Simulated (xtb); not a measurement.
A run for xtb: GFN2-xTB on CH4BBrO (SMILES COBBr), a point of a torsion scan.

```
$ xtb mol.xyz --gfn 2 --opt vtight --chrg 0 --uhf 0 --input xcontrol
8

C     -1.07156322     0.00848866     0.11377476
O     -0.05158015    -0.49289846    -0.65322044
B      1.27127422    -0.34911174    -0.10121279
Br     2.65886748    -1.73256160    -0.56404888
H     -0.76753069     0.71143530     0.90118831
H     -1.68838594    -0.82044013     0.54157859
H     -1.77310689     0.51927649    -0.59489608
H      1.37537958     0.04981008     1.01719038
$constrain
  force constant=1.0
  dihedral: 1,2,3,4,150.0
$end
```

It printed:

```
[...]
           -------------------------------------------------
          |                Calculation Setup                |
           -------------------------------------------------



           -------------------------------------------------
          |                 G F N 2 - x T B                 |
           -------------------------------------------------

        Reference                      10.1021/acs.jctc.8b01176
      * Hamiltonian:
        H0-scaling (s, p, d)           1.850000    2.230000    2.230000
        zeta-weighting                 0.500000
      * Dispersion:
        s8                             2.700000
        a1                             0.520000
        a2                             5.000000
        s9                             5.000000
      * Repulsion:
        kExp                           1.500000    1.000000
        rExp                           1.000000
      * Coulomb:
        alpha                          2.000000
        third order                    shell-resolved
        anisotropic                    true
        a3                             3.000000
        a5                             4.000000
        cn-shift                       1.200000
        cn-exp                         4.000000
        max-rad                        5.000000


          ...................................................
          :                      SETUP                      :
          :.................................................:
          :  # basis functions                  26          :
          :  # atomic orbitals                  25          :
          :  # shells                           13          :
          :  # electrons                        24          :
          :  max. iterations                   250          :
          :  Hamiltonian                  GFN2-xTB          :
          :  restarted?                      false          :
          :  GBSA solvation                  false          :
          :  PC potential                    false          :
          :  electronic temp.          300.0000000     K    :
          :  accuracy                    1.0000000          :
          :  -> integral cutoff          0.2500000E+02      :
          :  -> integral neglect         0.1000000E-07      :
          :  -> SCF convergence          0.1000000E-05 Eh   :
          :  -> wf. convergence          0.1000000E-03 e    :
          :  Broyden damping             0.4000000          :
          :  net charge                          0          :
          :  unpaired electrons                  0          :
          ...................................................

 iter      E             dE          RMSdq      gap      omega  full diag
   1    -13.4381744 -0.134382E+02  0.852E+00    6.20       0.0  T
   2    -13.5532747 -0.115100E+00  0.664E+00    2.13       1.0  T
   3    -13.6440369 -0.907622E-01  0.377E+00    4.34       1.0  T
   4    -13.6720927 -0.280557E-01  0.164E+00    3.14       1.0  T
   5    -13.6837909 -0.116982E-01  0.840E-01    3.69       1.0  T
   6    -13.6851199 -0.132895E-02  0.490E-01    3.57       1.0  T
   7    -13.6848148  0.305009E-03  0.388E-01    3.42       1.0  T
   8    -13.6855316 -0.716753E-03  0.124E-01    3.53       1.0  T
   9    -13.6855820 -0.504053E-04  0.206E-02    3.56       1.7  T
  10    -13.6855826 -0.601684E-06  0.852E-03    3.56       4.1  T
  11    -13.6855829 -0.324111E-06  0.325E-03    3.56      10.9  T
  12    -13.6855829 -0.293100E-08  0.241E-03    3.56      14.7  T
  13    -13.6855830 -0.362421E-07  0.641E-04    3.56      55.2  T
  14    -13.6855830 -0.110969E-08  0.159E-04    3.56     222.2  T

   *** convergence criteria satisfied after 14 iterations ***

         #    Occupation            Energy/Eh            Energy/eV
      -------------------------------------------------------------
         1        2.0000           -0.8304969             -22.5990
       ...           ...                  ...                  ...
         6        2.0000           -0.5704134             -15.5217
         7        2.0000           -0.5220115             -14.2047
         8        2.0000           -0.4821541             -13.1201
         9        2.0000           -0.4695992             -12.7784
        10        2.0000           -0.4620584             -12.5732
        11        2.0000           -0.4223199             -11.4919
        12        2.0000           -0.4144389             -11.2775 (HOMO)
        13                         -0.2836200              -7.7177 (LUMO)
        14                         -0.1243264              -3.3831
        15                          0.0136329               0.3710
        16                          0.0428575               1.1662
        17                          0.0444045               1.2083
       ...                                ...                  ...
        25                          0.4630666              12.6007
      -------------------
[...]
ion                     ...        0 min,  0.000 sec (  0.660%)
 classical contributions        ...        0 min,  0.000 sec (  0.271%)
 integral evaluation            ...        0 min,  0.000 sec ( 25.493%)
 iterations                     ...        0 min,  0.000 sec ( 22.384%)
 molecular gradient             ...        0 min,  0.001 sec ( 45.978%)
 printout                       ...        0 min,  0.000 sec (  2.838%)

         :::::::::::::::::::::::::::::::::::::::::::::::::::::
         ::                     SUMMARY                     ::
         :::::::::::::::::::::::::::::::::::::::::::::::::::::
         :: total energy             -13.638442546650 Eh    ::
         :: gradient norm              0.000038661739 Eh/a0 ::
         :: HOMO-LUMO gap              4.818235471555 eV    ::
         ::.................................................::
         :: SCC energy               -13.734111334400 Eh    ::
         :: -> isotropic ES            0.047890373013 Eh    ::
         :: -> anisotropic ES         -0.004028183210 Eh    ::
         :: -> anisotropic XC         -0.018588965876 Eh    ::
         :: -> dispersion             -0.003678867496 Eh    ::
         :: repulsion energy           0.095540730279 Eh    ::
         :: add. restraining           0.000128057471 Eh    ::
         :: total charge               0.000000000000 e     ::
         :::::::::::::::::::::::::::::::::::::::::::::::::::::

           -------------------------------------------------
          |                Property Printout                |
           -------------------------------------------------

    * Orbital Energies and Occupations

         #    Occupation            Energy/Eh            Energy/eV
      -------------------------------------------------------------
         1        2.0000           -0.8308638             -22.6090
         2        2.0000           -0.7373836             -20.0652
         3        2.0000           -0.6687342             -18.1972
         4        2.0000           -0.6013058             -16.3624
         5        2.0000           -0.5790550             -15.7569
         6        2.0000           -0.5770169             -15.7014
         7        2.0000           -0.5243966             -14.2696
         8        2.0000           -0.4895141             -13.3204
         9        2.0000           -0.4842499             -13.1771
        10        2.0000           -0.4518937             -12.2967
        11        2.0000           -0.4234228             -11.5219
        12        2.0000           -0.4137951             -11.2599 (HOMO)
        13                         -0.2367282              -6.4417 (LUMO)
        14                         -0.0877087              -2.3867
        15                          0.0111249               0.3027
        16                          0.0436100               1.1867
        17                          0.0449164               1.2222
        18                          0.0847208               2.3054
        19                          0.0961903               2.6175
        20                          0.1098706               2.9897
        21                          0.1605078               4.3676
        22                          0.1717985               4.6749
        23                          0.3087822               8.4024
       ...                                ...                  ...
        25                          0.7901939              21.5023
      -------------------------------------------------------------
                  HL-Gap            0.1770669 Eh            4.8182 eV
             Fermi-level           -0.3252617 Eh           -8.8508 eV

     #   Z          covCN         q      C6AA      α(0)
     1   6 C        3.636     0.037    20.317     6.485
     2   8 O        1.684    -0.304    19.077     5.897
     3   5 B        2.586     0.420    16.084     6.826
     4  35 Br       0.894    -0.206   190.645    22.262
     5   1 H        0.924     0.041     2.434     2.440
     6   1 H        0.924     0.064     2.149     2.293
     7   1 H        0.924     0.066     2.135     2.285
     8   1 H        0.935    -0.119     6.257     3.911

 Mol. C6AA /au·bohr⁶  :       1127.940018
 Mol. C8AA /au·bohr⁸  :      41117.404606
 Mol. α(0) /au        :         52.398876


Wiberg/Mayer (AO) data.
largest (>0.10) Wiberg bond orders for each atom

 ---------------------------------------------------------------------------
     #   Z sym  total        # sym  WBO       # sym  WBO       # sym  WBO
 ---------------------------------------------------------------------------
     1   6 C    3.933 --     5 H    0.980     7 H    0.979     6 H    0.973
                             2 O    0.967
     2   8 O    2.359 --     3 B    1.316     1 C    0.967
     3   5 B    3.354 --     2 O    1.316     4 Br   1.040     8 H    0.959
     4  35 Br   1.107 --     3 B    1.040
     5   1 H    0.998 --     1 C    0.980
     6   1 H    0.996 --     1 C    0.973
     7   1 H    0.996 --     1 C    0.979
     8   1 H    0.986 --     3 B    0.959
 ---------------------------------------------------------------------------

Topologies differ in total number of bonds
Writing topology from bond orders to xtbtopo.mol

molecular dipole:
                 x           y           z       tot (Debye)
 q only:       -0.906       0.537       0.395
   full:       -1.838       1.485       0.758       6.307
molecular quadrupole (traceless):
                xx          xy          yy          xz          yz          zz
 q only:       -0.142       3.347      -0.844       0.778      -1.834       0.985
  q+dip:       -6.127      15.016      -1.865       5.576      -5.389       7.991
   full:       -5.616      14.255      -1.767       4.464      -5.887       7.384

           -------------------------------------------------
          |                Geometry Summary                 |
           -------------------------------------------------

      molecular mass/u    :      122.7564597
   center of mass at/Å    :        1.5811253      -1.2346611      -0.4470854
  moments of inertia/u·Å² :        0.1393951E+02   0.2823962E+03   0.2899152E+03
rotational constants/cm⁻¹ :        0.1209342E+01   0.5969497E-01   0.5814677E-01

 * 7 selected distances

     #   Z          #   Z                                           value/Å
     1   6 C        2   8 O                                       1.4042416
     2   8 O        3   5 B                                       1.3205559
     3   5 B        4  35 Br                                      1.8774773 (max)
     1   6 C        5   1 H                                       1.0938267
     1   6 C        6   1 H                                       1.0917072
     1   6 C        7   1 H                                       1.0913229 (min)
     3   5 B        8   1 H                                       1.1808929

 * 5 distinct bonds (by element types)

   Z      Z             #   av. dist./Å        max./Å        min./Å
   1 H    5 B           1     1.1808929     1.1808929     1.1808929
   1 H    6 C           3     1.0922856     1.0938267     1.0913229
   5 B    8 O           1     1.3205559     1.3205559     1.3205559
   6 C    8 O           1     1.4042416     1.4042416     1.4042416
   5 B   35 Br          1     1.8774773     1.8774773     1.8774773


optimized geometry written to: xtbopt.xyz


           -------------------------------------------------
          | TOTAL ENERGY              -13.638442546650 Eh   |
          | GRADIENT NORM               0.000038661739 Eh/α |
Note: The following floating-point exceptions are signalling: IEEE_DENORMAL
normal termination of xtb
          | HOMO-LUMO GAP               4.818235471555 eV   |
           -------------------------------------------------

------------------------------------------------------------------------
------------------------------------------------------------------------
 total:
 SCF:
 ANC optimizer:
```

The run finished.

Warnings raised: the energy holds the restraint's term.

Cost: roughly 0.06 core-seconds.
